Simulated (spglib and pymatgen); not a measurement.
Cs2MoCl6 in Fm-3m

```cif
data_Cl24Cs8Mo4
_chemical_formula_sum 'Cs8 Mo4 Cl24'
_space_group_name_H-M_alt 'Fm-3m'
_space_group_IT_number 225
_space_group_name_Hall '-F 4 2 3'
_cell_length_a 10.34965
_cell_length_b 10.34965
_cell_length_c 10.34965
_cell_angle_alpha 90.000
_cell_angle_beta 90.000
_cell_angle_gamma 90.000
loop_
_atom_site_label
_atom_site_type_symbol
_atom_site_symmetry_multiplicity
_atom_site_Wyckoff_symbol
_atom_site_fract_x
_atom_site_fract_y
_atom_site_fract_z
_atom_site_occupancy
Cs1 Cs 8 c 0.25000 0.25000 0.25000 1
Mo1 Mo 4 a 0.00000 0.00000 0.00000 1
Cl1 Cl 24 e 0.00000 0.00000 0.23126 1
```

Problem. Decompose the zone-centre vibrations into irreducible representations and say which are IR or Raman active.

Solution. Point group m-3m, 9 atoms in the primitive cell, 27 modes. Γ = A1g + Eg + T1g + 2T2g + 4T1u + T2u. Acoustic: T1u. IR active: 3T1u. Raman active: A1g + Eg + 2T2g. Silent: T1g + T2u. (Labels as in phonopy's character tables, standard setting.)

Structure: Materials Project mp-570990, relaxed with DFT. By spglib and pymatgen, symprec 0.01 Å.
